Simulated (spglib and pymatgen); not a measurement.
```cif
data_Rh4Y12
_chemical_formula_sum 'Y12 Rh4'
_space_group_name_H-M_alt 'Pnma'
_space_group_IT_number 62
_space_group_name_Hall '-P 2ac 2n'
_cell_length_a 7.15516
_cell_length_b 9.59393
_cell_length_c 6.36000
_cell_angle_alpha 90.000
_cell_angle_beta 90.000
_cell_angle_gamma 90.000
loop_
_space_group_symop_operation_xyz
  'x, y, z'
  '-x, -y, -z'
  '-x+1/2, -y, z+1/2'
  'x+1/2, y, -z+1/2'
  'x+1/2, -y+1/2, -z+1/2'
  '-x+1/2, y+1/2, z+1/2'
  '-x, y+1/2, -z'
  'x, -y+1/2, z'
loop_
_atom_site_label
_atom_site_type_symbol
_atom_site_symmetry_multiplicity
_atom_site_Wyckoff_symbol
_atom_site_fract_x
_atom_site_fract_y
_atom_site_fract_z
_atom_site_occupancy
Y1 Y 4 c 0.03901 0.25000 0.64020 1
Y2 Y 8 d 0.17252 0.06489 0.17511 1
Rh1 Rh 4 c 0.38120 0.25000 0.44420 1
```

**Question.** How many optical modes are there at Γ, of which symmetry, and which show in IR and Raman spectra?

**Answer.** Point group mmm, 16 atoms in the primitive cell, 48 modes. Γ = 7Ag + 5B1g + 7B2g + 5B3g + 5Au + 7B1u + 5B2u + 7B3u. Acoustic: B1u + B2u + B3u. IR active: 6B1u + 4B2u + 6B3u. Raman active: 7Ag + 5B1g + 7B2g + 5B3g. Silent: 5Au. (Labels as in phonopy's character tables, standard setting.)

Structure: Materials Project mp-1207780, relaxed with DFT. Analysis: spglib and pymatgen, 0.01 Å.
